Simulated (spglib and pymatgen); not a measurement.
Total pair distribution g(r) of the ideal crystal, all pairs weighted alike, broadened by a Gaussian of σ = 0.08 Å:

(r (Å), g(r)): (1.6, 0.00); (1.7, 0.03); (1.8, 0.54); (1.9, 2.85); (2.0, 3.89); (2.1, 1.33); (2.2, 0.11); (2.3, 0.02); (2.4, 0.17); (2.5, 0.36); (2.6, 0.50); (2.7, 1.52); (2.8, 2.60); (2.9, 1.70); (3.0, 1.00); (3.1, 0.59); (3.2, 0.24); (3.3, 0.53); (3.4, 0.93); (3.5, 1.77); (3.6, 2.05); (3.7, 0.88); (3.8, 0.25); (3.9, 0.43); (4.0, 1.01); (4.1, 1.45); (4.2, 0.66); (4.3, 0.11); (4.4, 0.42); (4.5, 1.51); (4.6, 2.43); (4.7, 1.60); (4.8, 0.66); (4.9, 1.01); (5.0, 1.20); (5.1, 1.07); (5.2, 0.51); (5.3, 0.27); (5.4, 1.10); (5.5, 1.84); (5.6, 1.20); (5.7, 0.97); (5.8, 1.44); (5.9, 1.21); (6.0, 0.72)

Task: Which structure gives this pair distribution?
A. TePbO3, P4₁ (No. 76), a = b = 5.3503 Å, c = 11.9679 Å, α = β = γ = 90.00°
B. RbMnTe2, I-4m2 (No. 119), a = b = 4.3936 Å, c = 14.7691 Å, α = β = γ = 90.00°
C. Rb2Mn3Te4, Ibam (No. 72), a = 6.5404 Å, b = 12.7910 Å, c = 15.2229 Å, α = β = γ = 90.00°
D. Mn2TeO6, P4₂/mnm (No. 136), a = b = 4.6058 Å, c = 9.0784 Å, α = β = γ = 90.00°

Result: D, Mn2TeO6, P4₂/mnm (No. 136), a = b = 4.6058 Å, c = 9.0784 Å, α = β = γ = 90.00°

Other candidates: Rb2Mn3Te4, DFT-relaxed, Materials Project mp-1209522; TePbO3, DFT-relaxed, Materials Project mp-555021; RbMnTe2, DFT-relaxed, Materials Project mp-10287.

The structure is the DFT-relaxed one (GGA, GGA+U or r2SCAN) of Materials Project entry mp-1210598. By spglib and pymatgen, symprec 0.01 Å.
